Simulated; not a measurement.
Breaking a bond: BN, triplet.

- CASSCF(8,8)/cc-pVDZ

The active space was taken from AVAS on the full valence shells. The lowest solution found at each distance is kept, so the active orbitals can change their character along the curve. Natural occupation numbers of the active orbitals:

```
R / Å                              occupations
-----  ---------------------------------------
1.11   1.99 1.98 1.96 1.00 0.99 0.04 0.02 0.01
1.21   1.99 1.97 1.95 1.00 0.99 0.06 0.03 0.02
1.22   1.99 1.97 1.95 1.00 0.99 0.06 0.03 0.02
1.27   1.99 1.97 1.94 1.01 0.99 0.06 0.03 0.02
1.32   1.99 1.96 1.93 1.01 0.98 0.07 0.03 0.02
1.34   1.99 1.96 1.93 1.01 0.98 0.07 0.04 0.02
1.40   1.99 1.95 1.92 1.01 0.98 0.08 0.04 0.02
1.45   1.99 1.95 1.91 1.01 0.98 0.09 0.04 0.03
1.52   1.99 1.94 1.90 1.02 0.98 0.10 0.05 0.03
1.60   1.99 1.93 1.89 1.02 0.97 0.12 0.05 0.04
```

The scan ran from 1.06 to 5.26 Å; beyond the distances shown full CI changes its symmetry label.
